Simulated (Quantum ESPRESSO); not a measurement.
# VBr2O: which magnetic order is lowest

Wanted: the moments of VBr2O and the energy of each order that was tried.

Method: PBE; plane waves with GBRV 1.5 PBE potentials, no spin-orbit coupling, in Quantum ESPRESSO 7.5.

This is a report of a sequence of runs, with most program output left out.

## 1. The structure

The structure is triclinic, space group P-1 (No. 2). The conventional cell has a = 3.604 Å, b = 3.667 Å, c = 7.033 Å, α = 75.12°, β = 75.70°, γ = 89.98°. V has 2 O at 1.80 Å and 4 Br at 2.55 Å nearest. Nearest to Br lie 2 V at 2.55 Å. O has 2 V at 1.80 Å nearest. Farther neighbours and most contacts between anions are not listed.

Structure file:

```cif
data_structure
_symmetry_space_group_name_H-M 'P-1'
_symmetry_Int_Tables_number 2
_cell_length_a 3.6039
_cell_length_b 3.6672
_cell_length_c 7.0327
_cell_angle_alpha 75.121
_cell_angle_beta 75.697
_cell_angle_gamma 89.985
_cell_volume 86.85
loop_
_atom_site_label
_atom_site_type_symbol
_atom_site_symmetry_multiplicity
_atom_site_Wyckoff_symbol
_atom_site_fract_x
_atom_site_fract_y
_atom_site_fract_z
_atom_site_occupancy
V1 V 1 a 0.00000 0.00000 0.00000 1
Br1 Br 2 i 0.86998 0.36732 0.26933 1
O1 O 1 d 0.50000 0.00000 0.00000 1
```

The cell comes from Materials Project 2023-11-01, a database of computed structures, and need not be the stable phase.

## 2. Run 1, typed as ferro +

The signs are those of the starting moments on the seeded atoms, the atoms that are given a moment.

The input, pw.in:

```
&CONTROL
  calculation = 'scf'
  prefix = 'pwscf'
  outdir = './tmp'
  pseudo_dir = './pseudo'
  disk_io = 'nowf'
/
&SYSTEM
  ibrav = 0
  nat = 4
  ntyp = 3
  ecutwfc = 40
  ecutrho = 280
  nbnd = 26
  occupations = 'smearing'
  smearing = 'fd'
  degauss = 0.00734986
  nspin = 2
  starting_magnetization(1) = 0.1538
  starting_magnetization(2) = 0
  starting_magnetization(3) = 0
/
&ELECTRONS
  conv_thr = 8d-09
  electron_maxstep = 150
  mixing_beta = 0.3
/
ATOMIC_SPECIES
V      50.9415 v_pbe_v1.4.uspp.F.UPF
Br     79.9040 br_pbe_v1.4.uspp.F.UPF
O      15.9990 o_pbe_v1.2.uspp.F.UPF
CELL_PARAMETERS angstrom
   3.6039327231    0.0000000000    0.0000000000
   0.0009709601    3.6672201924    0.0000000000
   1.7373649232    1.8053392380    6.5712062559
ATOMIC_POSITIONS crystal
V       0.0000000000    0.0000000000    0.0000000000
Br      0.8699774200    0.3673161700    0.2693266200
Br      0.1300225800    0.6326838300    0.7306733800
O       0.5000000000    0.0000000000    0.0000000000
K_POINTS automatic
6 6 6 0 0 0
```

Started as:

```bash
$ OMP_NUM_THREADS=1 mpirun -n 4 pw.x -nk 4 -in pw.in > pw.out
```

Elapsed: 56 s, on 4 MPI ranks of Intel Xeon Platinum 8488C (Sapphire Rapids), shared host; peak memory 0.71 GiB.

Spin moment in the atom's sphere by atom:

```
atom  spin moment in the atom's sphere (μB)
  V1                                  0.807
 Br2                                 -0.030
 Br3                                 -0.030
  O4                                 -0.102
```

Numbers from this step:

| Property | Result |
| --- | --- |
| smearing term TS | 0.03749 eV |
| magnetization | 0.999 μB |
| absolute magnetization | 1.398 μB |
| final state | ferromagnetic |

## 3. Run 2, typed as antiferro q=(1/2,1/2,0) +−

This order needs a doubled cell of 8 atoms. The wavevector q is in fractions of the reciprocal vectors of the crystal's primitive cell, as the cells of these inputs are built from it; moments change sign between cells as cos(2π q·R).

The input, pw.in:

```
&CONTROL
  calculation = 'scf'
  prefix = 'pwscf'
  outdir = './tmp'
  pseudo_dir = './pseudo'
  disk_io = 'nowf'
/
&SYSTEM
  ibrav = 0
  nat = 8
  ntyp = 4
  ecutwfc = 40
  ecutrho = 280
  nbnd = 45
  occupations = 'smearing'
  smearing = 'fd'
  degauss = 0.00734986
  nspin = 2
  starting_magnetization(1) = 0.1538
  starting_magnetization(2) = -0.1538
  starting_magnetization(3) = 0
  starting_magnetization(4) = 0
/
&ELECTRONS
  conv_thr = 1.6d-08
  electron_maxstep = 150
  mixing_beta = 0.3
/
ATOMIC_SPECIES
V1     50.9415 v_pbe_v1.4.uspp.F.UPF
V2     50.9415 v_pbe_v1.4.uspp.F.UPF
Br     79.9040 br_pbe_v1.4.uspp.F.UPF
O      15.9990 o_pbe_v1.2.uspp.F.UPF
CELL_PARAMETERS angstrom
   7.2078654462    0.0000000000    0.0000000000
   3.6049036832    3.6672201924    0.0000000000
   1.7373649232    1.8053392380    6.5712062559
ATOMIC_POSITIONS crystal
V1      0.0000000000    0.0000000000    0.0000000000
V2      0.5000000000    0.0000000000    0.0000000000
Br      0.2513306250    0.3673161700    0.2693266200
Br      0.7513306250    0.3673161700    0.2693266200
Br      0.7486693750    0.6326838300    0.7306733800
Br      0.2486693750    0.6326838300    0.7306733800
O       0.2500000000    0.0000000000    0.0000000000
O       0.7500000000    0.0000000000    0.0000000000
K_POINTS automatic
3 6 6 0 0 0
```

Run time: 2.2 min. Hardware: 4 MPI ranks; peak memory 1.2 GiB; 8.8 min of CPU time.

Spin moment in the atom's sphere by atom:

```
atom  spin moment in the atom's sphere (μB)
  V1                                  0.697
  V2                                 -0.697
 Br3                                  0.000
 Br4                                  0.000
 Br5                                  0.000
 Br6                                  0.000
  O7                                  0.000
  O8                                  0.000
```

This step gave:

| Property | Result |
| --- | --- |
| smearing term TS | 0.06543 eV |
| magnetization | 0 μB |
| absolute magnetization | 2.191 μB |
| final state | antiferromagnetic |

## 4. Run 3 (antiferro q=(1/2,0,0) +−)

The cell is doubled to 8 atoms to hold this order.

Changes to pw.in since step 3:

```diff
@@ -35,3 +35,3 @@
    7.2078654462    0.0000000000    0.0000000000
-   3.6049036832    3.6672201924    0.0000000000
+   0.0009709601    3.6672201924    0.0000000000
    1.7373649232    1.8053392380    6.5712062559
@@ -40,6 +40,6 @@
 V2      0.5000000000    0.0000000000    0.0000000000
-Br      0.2513306250    0.3673161700    0.2693266200
-Br      0.7513306250    0.3673161700    0.2693266200
-Br      0.7486693750    0.6326838300    0.7306733800
-Br      0.2486693750    0.6326838300    0.7306733800
+Br      0.4349887100    0.3673161700    0.2693266200
+Br      0.9349887100    0.3673161700    0.2693266200
+Br      0.0650112900    0.6326838300    0.7306733800
+Br      0.5650112900    0.6326838300    0.7306733800
 O       0.2500000000    0.0000000000    0.0000000000
```

Run time: 2 min. Hardware: 4 MPI ranks; peak memory 1.2 GiB.

Spin moment in the atom's sphere by atom:

```
atom  spin moment in the atom's sphere (μB)
  V1                                  0.723
  V2                                 -0.723
 Br3                                 -0.001
 Br4                                  0.001
 Br5                                  0.001
 Br6                                 -0.001
  O7                                  0.000
  O8                                  0.000
```

Numbers from this step:

| Quantity | Value |
| --- | --- |
| smearing term TS | 0.06789 eV |
| magnetization | 0 μB |
| absolute magnetization | 2.252 μB |
| final state | antiferromagnetic |

## 5. Run 4 (antiferro q=(0,1/2,0) +−)

The cell is doubled to 8 atoms to hold this order.

The input, pw.in:

```
&CONTROL
  calculation = 'scf'
  prefix = 'pwscf'
  outdir = './tmp'
  pseudo_dir = './pseudo'
  disk_io = 'nowf'
/
&SYSTEM
  ibrav = 0
  nat = 8
  ntyp = 4
  ecutwfc = 40
  ecutrho = 280
  nbnd = 45
  occupations = 'smearing'
  smearing = 'fd'
  degauss = 0.00734986
  nspin = 2
  starting_magnetization(1) = 0.1538
  starting_magnetization(2) = -0.1538
  starting_magnetization(3) = 0
  starting_magnetization(4) = 0
/
&ELECTRONS
  conv_thr = 1.6d-08
  electron_maxstep = 150
  mixing_beta = 0.3
/
ATOMIC_SPECIES
V1     50.9415 v_pbe_v1.4.uspp.F.UPF
V2     50.9415 v_pbe_v1.4.uspp.F.UPF
Br     79.9040 br_pbe_v1.4.uspp.F.UPF
O      15.9990 o_pbe_v1.2.uspp.F.UPF
CELL_PARAMETERS angstrom
   3.6039327231    0.0000000000    0.0000000000
   0.0019419202    7.3344403848    0.0000000000
   1.7373649232    1.8053392380    6.5712062559
ATOMIC_POSITIONS crystal
V1      0.0000000000    0.0000000000    0.0000000000
V2      0.0000000000    0.5000000000    0.0000000000
Br      0.8699774200    0.1836580850    0.2693266200
Br      0.8699774200    0.6836580850    0.2693266200
Br      0.1300225800    0.3163419150    0.7306733800
Br      0.1300225800    0.8163419150    0.7306733800
O       0.5000000000    0.0000000000    0.0000000000
O       0.5000000000    0.5000000000    0.0000000000
K_POINTS automatic
6 3 6 0 0 0
```

Elapsed: 2.4 min, on 4 MPI ranks; peak memory 1.2 GiB.

Read from the output:

| Item | Value |
| --- | --- |
| smearing term TS | 0.07942 eV |
| magnetization | 0 μB |
| absolute magnetization | 2.507 μB |
| final state | antiferromagnetic |
| largest moment | 0.7395 μB |

## 6. Start 5: no spin polarisation

The input, pw.in:

```
&CONTROL
  calculation = 'scf'
  prefix = 'pwscf'
  outdir = './tmp'
  pseudo_dir = './pseudo'
  disk_io = 'nowf'
/
&SYSTEM
  ibrav = 0
  nat = 4
  ntyp = 3
  ecutwfc = 40
  ecutrho = 280
  nbnd = 25
  occupations = 'smearing'
  smearing = 'fd'
  degauss = 0.00734986
/
&ELECTRONS
  conv_thr = 8d-09
  electron_maxstep = 150
  mixing_beta = 0.3
/
ATOMIC_SPECIES
V      50.9415 v_pbe_v1.4.uspp.F.UPF
Br     79.9040 br_pbe_v1.4.uspp.F.UPF
O      15.9990 o_pbe_v1.2.uspp.F.UPF
CELL_PARAMETERS angstrom
   3.6039327231    0.0000000000    0.0000000000
   0.0009709601    3.6672201924    0.0000000000
   1.7373649232    1.8053392380    6.5712062559
ATOMIC_POSITIONS crystal
V       0.0000000000    0.0000000000    0.0000000000
Br      0.8699774200    0.3673161700    0.2693266200
Br      0.1300225800    0.6326838300    0.7306733800
O       0.5000000000    0.0000000000    0.0000000000
K_POINTS automatic
6 6 6 0 0 0
```

It took 25 s on 4 MPI ranks; peak memory 0.55 GiB.

Read from the output:

```yaml
smearing_term_ts: 0.1085 eV
final_state: non-magnetic (no spin polarisation)
```

## 7. An input with a fault

As a test, an input with a fault in it is run.

Changes to pw.in since step 6:

```diff
@@ -13,3 +13,3 @@
   ecutrho = 280
-  nbnd = 25
+  nbnd = 26
   occupations = 'smearing'
@@ -17,2 +17,5 @@
   degauss = 0.00734986
+  starting_magnetization(1) = 0.1538
+  starting_magnetization(2) = 0
+  starting_magnetization(3) = 0
 /
@@ -20,3 +23,3 @@
   conv_thr = 8d-09
-  electron_maxstep = 150
+  electron_maxstep = 60
   mixing_beta = 0.3
```

It took 26 s on 4 MPI ranks; peak memory 0.55 GiB.

Convergence was reached, yet the input spoils the result.

The fault in the input: starting_magnetization without nspin.

## 8. Energies of the orders

An order is kept where moments of 0.15 μB or more survive with the typed signs; meshes match where a doubled cell samples the same k points as the first cell.

Orders:

```
                     start        final state  typed order kept  energy over the lowest (meV a seeded atom)  largest site moment (μB)  net moment (μB a cell of the first run)  mesh matched  CPU time (s)
                   ferro +      ferromagnetic               yes                                           0                    0.8075                                   0.9994           yes         222.9
antiferro q=(1/2,1/2,0) +-  antiferromagnetic               yes                                        12.1                    0.6967                                        0           yes         530.8
  antiferro q=(1/2,0,0) +-  antiferromagnetic               yes                                       23.27                    0.7231                                        0           yes         473.4
  antiferro q=(0,1/2,0) +-  antiferromagnetic               yes                                       4.507                    0.7395                                        0           yes         563.1
      no spin polarisation       non-magnetic                 -                                       208.4                         0                                        0           yes         97.99
```

## 9. What came out

```yaml
lowest_state_found: ferromagnetic (from ferro +)
largest_site_moment: 0.807 μB
next_state_with_moments: antiferromagnetic, 4.51 meV a seeded atom higher
state_without_moments: 208 meV a seeded atom higher
```

In words: The smearing terms TS of the orders run from 33 to 40 meV a seeded atom, so the differences would change at a smaller width: an order with a larger TS is lowered more by the smearing. This is the lowest of 5 collinear or spinless starts, no proof of the ground state. Energies are free energies at an electronic temperature of 1160 K, which lowers moments and differences where the moments are itinerant. No Hubbard term acts here. In such compounds local and semilocal functionals without one often delocalise the d electrons, and can shrink or lose moments and miss the size, sign and order of the couplings. The smearing term is large for its width, so states at the Fermi level are partly filled: at this level the cell is a metal or has a gap of a few widths at most.

[Logs and program files are shortened in this print: banners, set-up blocks, solver, clock and traceback lines can be left out without a mark of their own.]

[Logs are printed without paths, hosts, clocks, repeated set-up lines and the standing remarks that a program may print on its own settings, such as how far it seeks lower states.]

[Hosts, paths, dates, database ids (printed as entryN), source tags and the programs' standing remarks are cut or masked in the printed files.]

[Where a cell is said to come from a database of computed structures, the database is the Materials Project.]
